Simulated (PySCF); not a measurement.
Gas-phase reaction: WF₆ + O ⇌ WOF₄ + F₂

Computed with PySCF (xtb for GFN2) and rigid-rotor harmonic-oscillator thermochemistry at 1 bar. † marks an energy on the PBE0/def2-TZVP geometry and frequencies; other levels use their own. MP2 freezes the core. Open shells (unrestricted): O (multiplicity 3); the rest are closed-shell singlets. GFN2 has no spin-polarisation term. Spin-orbit splitting is ignored; it lowers the true energy and changes the entropy of O. W: scalar-relativistic def2 core potential, no spin-orbit coupling. MP2 isn't extrapolated to the basis-set limit.

```tsv
level	ΔH°(298 K), kJ
GFN2-xTB	18
M06-2X/def2-TZVP†	105
MP2/def2-SVP†	(withheld)
MP2/def2-TZVPP†	(withheld)
PBE/def2-SVP	64
PBE0/def2-QZVP†	(withheld)
LDA/def2-TZVP†	25
ωB97M-V/def2-TZVP†	(withheld)
ωB97X-V/def2-TZVP†	108
```

**Question.** Complete the blanks.

**Answer.** 
- MP2/def2-SVP†, ΔH°(298 K), kJ: 80
- MP2/def2-TZVPP†, ΔH°(298 K), kJ: 59
- PBE0/def2-QZVP†, ΔH°(298 K), kJ: 111
- ωB97M-V/def2-TZVP†, ΔH°(298 K), kJ: 109
